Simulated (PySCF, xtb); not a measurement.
AlCl₂, SMILES [Cl][Al+][Cl], charge +1.

Harmonic wavenumbers (cm⁻¹) from xtb 6.7.1 with GFN2-xTB at its own minimum, in rising order: 227, 227, 429, 820.

Problem. What does TPSSh-D3(BJ)/def2-TZVP run with PySCF give at its own minimum? (The exact figures need the calculation; the answer reports its results.)

Solution. 134, 134, 423, 797. Paired by order, the mean absolute difference is 54 cm⁻¹ and the zero-point energies are 2.4 and 2.1 kcal/mol.
